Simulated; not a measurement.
# λ, α²F and ρ(T) of SrInNi in the AlB2 type, part 2 of 4

How good a conductor is SrInNi in the AlB2 type when only phonons scatter, and how much computing does the answer need?

DFT PBE, scalar-relativistic, plane waves, PAW; PAW set soft_1.

So far. Step 2 (Relaxation): The largest force is now zero by symmetry and the largest stress component 0.013 GPa. Step 3 (Relaxing cell and atoms): The largest force is now zero by symmetry and the largest stress component 0.013 GPa. The relaxed cell has a = 4.479, c = 4.573 Å (conventional setting).

The structure was built from a prototype and need not be the compound's stable phase.

## Step 4: Relaxing tightly for phonons

No force is left; the cell is relaxed once more with another smearing and tight thresholds.

The input, input.yaml:

```yaml
crystal:
  lattice:
    - [4.4789237598, 0.0, 0.0]
    - [-2.2394618799, 3.8788617576, 0.0]
    - [0.0, 0.0, 4.5729118001]
  atoms:
    - { symbol: Sr, position: [0.0, 0.0, 0.0] }
    - { symbol: In, position: [0.3333333333, 0.6666666667, 0.5] }
    - { symbol: Ni, position: [0.6666666667, 0.3333333333, 0.5] }
kpoints:
  mp_grid: { grid: [9, 9, 6] }
hamiltonian:
  xc: pbe
  pseudopotentials: { kind: paw, paw: { folder: soft_1 } }
scf:
  occupations: { method: methfessel_paxton, width: 0.2 }
output:
  forces: true
  stress: true
  eigenvalues: true
relax:
  adjacent_minimum: "off"
  f_tol: 0.001
  max_steps: 60
  cell: { stress_tol: 0.01 }
```

Command:

```console
dft run input.yaml --threads 4 --pin off --max-ram 12288MiB --backend cpu --events-out ev --progress --plain --runs-dir out
```

Numbers of over 12 decimals in the logs are rounded to 6 here.

The log of the run:

```text
[the first part of the log is left out]
  E_vxc        = -389.331390  (∫ρ·V_xc dr)
  E_paw        = -8560.628698  (= ΣΔE_a)
  E_vpaw       = -927.525361  (= ΣTr[D̂ρ^β])
  E_aug_tail   = 0.001093  (compensation charges beyond the density's cutoff)
  E_ewald      = -3822.079072
  E_smearing   = 0.001681  (= −TS)
  E_closure    = 0.000000  (closes the sum)
  Σ components = -14982.431787   (vs F -14982.431787, Δ=0.00e0)
[...]
--- Stress (GPa, compression-positive) ---
        0.006756       0.000000       0.000000
        0.000000       0.006756       0.000000
        0.000000       0.000000       0.003990
  P = ⅓ Tr σ = 0.0058 GPa (0.058 kbar)
--- Band table (eV; the first three rows and the last of 48) ---
[...]
--- Relaxed structure (3 steps of the walk, 3 accepted, 1 SCFs on fresh bases) ---
[...]
cell:  # Å, volume = 79.3938 Å³
    - [4.480563, 0.0, 0.0]
    - [-2.240281, 3.880281, 0.0]
    - [0.0, 0.0, 4.566579]
  atoms:
    - { symbol: Sr, position: [0, 0, 0.0] }
    - { symbol: In, position: [0.333333, 0.666667, 0.500000] }
    - { symbol: Ni, position: [0.666667, 0.333333, 0.500000] }
```

Elapsed: 28 s, on 4 threads of AMD EPYC 7571, shared host; peak memory 0.52 GiB.

The steps of the relaxation:

| step | energy less that of the first step (eV) | largest force component (eV/Å) | pressure (GPa) | volume (Å³) |
| --- | --- | --- | --- | --- |
| 1 | 0.0000 | 0.0000 | 0.00 | 79.45 |
| 2 | 0.0000 | 0.0000 | 0.00 | 79.43 |
| 3 | 0.0000 | 0.0000 | 0.01 | 79.39 |
| 4 | 0.0000 | 0.0000 | 0.01 | 79.39 |

The log counts 1 steps on a newly chosen plane-wave basis, not all of them marked here; energy and pressure can jump at such steps.

| conventional cell, symmetrised | before | after | change |
| --- | --- | --- | --- |
| a (Å) | 4.479 | 4.481 | +0.0 % |
| b (Å) | 4.479 | 4.481 | +0.0 % |
| c (Å) | 4.573 | 4.567 | -0.1 % |
| volume (Å³/atom) | 26.48 | 26.46 | -0.1 % |

The relaxed structure:

```cif
data_structure
_symmetry_space_group_name_H-M 'P 1'
_symmetry_Int_Tables_number 1
_cell_length_a 4.4806
_cell_length_b 4.4806
_cell_length_c 4.5666
_cell_angle_alpha 90.000
_cell_angle_beta 90.000
_cell_angle_gamma 120.000
_cell_volume 79.39
loop_
_atom_site_label
_atom_site_type_symbol
_atom_site_fract_x
_atom_site_fract_y
_atom_site_fract_z
_atom_site_occupancy
Sr1 Sr 0.00000 0.00000 0.00000 1
In2 In 0.33333 0.66667 0.50000 1
Ni3 Ni 0.66667 0.33333 0.50000 1
```

This step gave:

```
pressure        : 0.005834 GPa
volume per atom : 26.46 Å³/atom
```

The largest force is now zero by symmetry and the largest stress component 0.0068 GPa, small enough for phonons.

## Step 5: Lattice stability: q 2×2×2, k 4×4×4

Before any scattering is computed, the phonons show whether the structure is a minimum.

The input, input.yaml:

```yaml
crystal:
  lattice:
    - [4.4805628046, 0.0, 0.0]
    - [-2.2402814023, 3.880281212, 0.0]
    - [0.0, 0.0, 4.5665794609]
  atoms:
    - { symbol: Sr, position: [0.0, 0.0, 0.0] }
    - { symbol: In, position: [0.3333333333, 0.6666666667, 0.5] }
    - { symbol: Ni, position: [0.6666666667, 0.3333333333, 0.5] }
kpoints:
  mp_grid: { grid: [4, 4, 4] }
hamiltonian:
  xc: pbe
  pseudopotentials: { kind: paw, paw: { folder: soft_1 } }
scf:
  occupations: { method: methfessel_paxton, width: 0.2 }
output:
  eigenvalues: true
phonons:
  method: dfpt
  qmesh: [2, 2, 2]
  temperatures: { t_max: 1000, t_step: 50 }
  qpath:
    path:
      - [[0.0, 0.0, 0.0], [0.5, 0.0, 0.0], [0.33333333, 0.33333333, 0.0], [0.0, 0.0, 0.0], [0.0, 0.0, 0.5], [0.5, 0.0, 0.5], [0.33333333, 0.33333333, 0.5], [0.0, 0.0, 0.5]]
      - [[0.5, 0.0, 0.5], [0.5, 0.0, 0.0]]
      - [[0.33333333, 0.33333333, 0.5], [0.33333333, 0.33333333, 0.0]]
    npoints: 10
```

The log of the run:

```text
[...]
Crystal: 3 atoms, lattice volume = 79.394 Å³
Basis set: ecut = 420 eV, 1545 PW (Γ), exchange–correlation on 60×60×64 points (8 copies of the dense FFT grid, shifted against one another)
Bands: 25, of which v1, the nominal top of the filled ones, is band 21 counted from 1 (20 counted from 0)
Symmetry: 12 space group operations
k-points: 12 of 64 (time reversal used)
[...]
SCF iter   1: F=—  HF=-14982.987668 eV  |F-HF|=—  |Δ(HF+E_count)|=         —  Δρ=5.12e-2  dr2=2.70e0  ethr=3.10e-3  ⟨swp⟩=7.1  Hψ=1525  notcnv=0
[...]
SCF iter  15: F=-14982.436653 eV  HF=-14982.436653 eV  |F-HF|=1.82e-12  |Δ(HF+E_count)|=  1.82e-12  S|Δr|=    0.00e0  Δρ=3.86e-8  dr2=2.08e-12  ethr=1.00e-12  ⟨swp⟩=7.2  Hψ=1423  notcnv=0
SCF 1 converged in 15 iterations: F = -14982.436653 eV  dr2 = 2.08e-12
[...]
phonons: the bands overlap, so this run is a metal and interpolates without the dipole-dipole term. If the crystal is really an insulator or semiconductor, its LO-TO splitting is missing
NSCF: frozen V_eff on 12 k-points
[...]
DFPT response loops at q = (0, 0, 0) (fractional): preconditioner auto → Kerker (q_TF=auto, 2.444 Å⁻¹) (partly filled bands, converged f_vac=0.000); β = 1.00, the filter's whole step (`scf.mixing.beta` (0.50) is not read by the response loops under this deck's `scf.mixing.preconditioner`; to damp them name `kerker` or `kerker_dos`, under which they read `scf.mixing.beta`, and type it under 1.00, their step now; both keys bind the ground state too); Broyden in place of MSR1
[...]
SCF converged after 15 iterations
Stability not checked: this state was not tested for a lower state beside it, because cold or Methfessel-Paxton smearing, or corrected tetrahedra, fill the levels in a way that the test cannot read (fill_not_monotonic; see scf.lower_state_search)
Free energy (F): -14982.436653 eV
[...]
Internal energy: -14982.436922 eV  (E = F + TS)
E sigma→0 (E₀):  -14982.436720 eV
Entropy (-TS):   0.000269 eV (0.090 meV/atom)
Fermi energy:    9.014109 eV
[...]
--- Band table (eV; the first three rows and the last of 12) ---
  k-point 0: bands = [... 17 lower, 8.0699, 8.0699, 10.0243, 10.5955, 10.5955, 10.6944, 12.9675, 13.7423]
  k-point 1: bands = [... 17 lower, 8.0339, 8.0339, 8.4786, 11.0840, 11.0840, 12.2646, 12.7811, 12.7811]
  k-point 2: bands = [... 17 lower, 7.9888, 7.9888, 8.2798, 12.2690, 12.2690, 12.4196, 12.4196, 12.5374]
  k-point 11: bands = [... 17 lower, 7.9746, 8.0802, 8.2487, 8.9011, 8.9215, 9.9126, 13.7418, 14.2391]
--- Phonons (Γ-DFPT): 6 representative perturbations + reference (Σ response iterations 20) ---
  ASR residual: 4.139e-5 → 0.000e0 eV/Å²; symmetrization residual: 1.224e-5 eV/Å²
  ASR residual per site (eV/Å²): 4.14e-5 3.44e-5 2.58e-5
  Γ frequencies (cm⁻¹): 0.00 0.00 0.00 79.95 100.08 100.08 124.12 183.96 183.96
--- Phonons (arbitrary-q DFPT): 4 irreducible q on the 2×2×2 mesh ---
  q = [0.0000, 0.0000, 0.0000] (star 1, of the zone-centre solve; hermiticity 3.77e-6, symmetrization 4.89e-12): -0.00 0.00 0.00 79.95 100.08 100.08 124.12 183.96 183.96
  q = [0.0000, 0.0000, -0.5000] (star 1, 6 solved perturbations in 99 linear systems a pass and spin channel, the states on 21 of 64 k-point pairs; hermiticity 5.99e-6, symmetrization 5.72e-8): 58.26 58.26 75.19 81.44 81.44 90.05 100.44 180.40 180.40
  q = [0.0000, -0.5000, 0.0000] (star 3, 9 solved perturbations on 21 of 64 k-point pairs; hermiticity 3.99e-6, symmetrization 2.32e-11): 37.33 52.47 72.91 96.13 100.28 104.17 115.47 165.96 184.47
[...]
sum rule: each row above includes the acoustic sum rule's correction from the zone centre's row sums; it moved no ω² by more than (0.36 cm⁻¹)²
  mesh force constants: q→R imaginary residual 1.97e-17; ASR residual 4.139e-5 → 0.000e0 eV/Å²; symmetrization residual 7.105e-15 eV/Å²
  interpolated dispersion: 93 rows × 9 modes
  density of states and harmonic sums: on the 16×16×14 q-mesh, interpolated from the force constants of a 2×2×2 supercell (no non-analytic term)
  largest difference from the sums on the solved wave vectors: F 9.84e-2 eV, S 1.31e-4 and C_V 3.22e-5 eV/K
  zero-point energy: 0.056995 eV/cell   skipped modes (ω ≤ 0): 3   left out of the sums: 9.30e-5 of the cell's modes: C_V's classical limit lies that fraction below 3 k_B per atom; for a crystal, a wire or a layer, F and S can be off by more, and a phonons.interpolated_qmesh denser along its periods is the remedy for the sampling
```

It took 1.7 min on 4 threads; peak memory 0.59 GiB; 6 min of CPU time.

Numbers from this step:

| Property | Result |
| --- | --- |
| zero point energy | 0.05700 eV/cell |
| share of imaginary modes in the plain interpolation between solved wavevectors | 0 |
| highest frequency, solved or plainly interpolated | 189.4 cm⁻¹ |
| Debye temperature (second moment) | 209 K |

Solved on the 2×2×2 mesh alone; all other wavevectors are interpolated. The phonon branches at the labelled points (cm⁻¹):

| point | branch 1 | branch 2 | branch 3 | branch 4 | branch 5 | branch 6 | branch 7 | branch 8 | branch 9 |
| --- | --- | --- | --- | --- | --- | --- | --- | --- | --- |
| Γ | 0 | 0 | 0 | 80 | 100 | 100 | 124 | 184 | 184 |
| halfway | 27 | 44 | 67 | 70 | 100 | 107 | 116 | 176 | 184 |
| M | 37 | 52 | 73 | 96 | 100 | 104 | 116 | 166 | 184 |
| halfway | 50 | 51 | 76 | 87 | 98 | 102 | 125 | 162 | 186 |
| K | 50 | 64 | 77 | 80 | 96 | 98 | 133 | 157 | 187 |
| halfway | 37 | 49 | 68 | 69 | 102 | 110 | 114 | 173 | 185 |
| Γ | 0 | 0 | 0 | 80 | 100 | 100 | 124 | 184 | 184 |
| halfway | 36 | 36 | 48 | 84 | 94 | 94 | 116 | 182 | 182 |
| A | 58 | 58 | 75 | 81 | 81 | 90 | 100 | 180 | 180 |
| halfway | 50 | 63 | 71 | 74 | 87 | 109 | 112 | 175 | 183 |
| L | 34 | 62 | 67 | 76 | 92 | 120 | 131 | 166 | 185 |
| halfway | 33 | 46 | 60 | 94 | 98 | 121 | 128 | 162 | 188 |
| H | 32 | 36 | 56 | 96 | 116 | 121 | 121 | 158 | 189 |
| halfway | 46 | 54 | 71 | 83 | 89 | 112 | 114 | 173 | 184 |
| A | 58 | 58 | 75 | 81 | 81 | 90 | 100 | 180 | 180 |
| jump to L | 34 | 62 | 67 | 76 | 92 | 120 | 131 | 166 | 185 |
| halfway | 50 | 52 | 59 | 87 | 97 | 111 | 126 | 166 | 185 |
| M | 37 | 52 | 73 | 96 | 100 | 104 | 116 | 166 | 184 |
| jump to H | 32 | 36 | 56 | 96 | 116 | 121 | 121 | 158 | 189 |
| halfway | 49 | 53 | 54 | 86 | 109 | 113 | 128 | 158 | 188 |
| K | 50 | 64 | 77 | 80 | 96 | 98 | 133 | 157 | 187 |

The phonon branches as a text plot (rows in cm⁻¹):

```
    185 |***********************    ***************  ************
    178 |  **           **      ******           ****
    170 |    ****      *              ****      *    ******
    162 |        ** ***                   ******           **
    154 |          *                                         ****
    146 |
    138 |
    130 |         ****                 *****         ***     ****
    122 |***     *    *  ******        *********     ** ** **
    114 |   *****      **      *     **     **  *      *  ****
    107 |  ******     ****      *   **     *  *  ***    ***   **
     99 |**********************  ***       *****  ***  *****    *
     91 |     *  *             ****  ******    **   *** *   **
     83 |*        **       **********            ****  *      **
     75 | ** * ************      ** ******       ** ***   *     *
     67 |   ***       **        *  *******      * ** **  *     *
     59 |  *       ***  *      * *****   ******* ********  ** ***
     51 |    *********** *      *    *    *     **      ***  ****
     43 |   *    *     **      *      *    *  ***      * *   *
     36 |  *  ***        **   *        *********     **   ***
     28 | * **          *     *
     20 | **             *** *
     12 |**               ****
      4 |*                 **
         Γ     M    K       Γ     A      L   H      A|L   M|H   K
```

Lowest modes at the softest wavevector of the mesh. Modes at q = (0.500, 0.000, 0.500), with each element's share of the kinetic energy:

| mode | frequency (cm⁻¹) | Sr % | In % | Ni % |
| --- | --- | --- | --- | --- |
| 1 | 34.4 | 32 | 55 | 13 |
| 2 | 62.5 | 7 | 6 | 87 |
| 3 | 66.6 | 0 | 65 | 35 |
| 4 | 75.6 | 57 | 40 | 3 |
| 5 | 92.2 | 100 | 0 | 0 |
| 6 | 120.4 | 61 | 39 | 0 |

Displacements in mode 1 (34.4 cm⁻¹), the largest set to 1, in the home cell:
```
Sr1 -0.76 -0.44  0.00
In2  0.00  0.00 -1.00
Ni3  0.00  0.00 -0.67
```

Displacements in mode 4 (75.6 cm⁻¹), the largest set to 1, in the home cell:
```
Sr1  0.00  0.00  1.00
In2  0.63  0.36  0.00
Ni3 -0.24 -0.14  0.00
```

Among the solved wavevectors the lowest mode, translations apart, is 34.4 cm⁻¹, so these are real on this k mesh.

[end of part 2 of 4]

[Logs are printed without paths, hosts, clocks, repeated set-up lines and the standing remarks that a program may print on its own settings, such as how far it seeks lower states.]

[Hosts, paths, dates, database ids (printed as entryN), source tags and the programs' standing remarks are cut or masked in the printed files.]
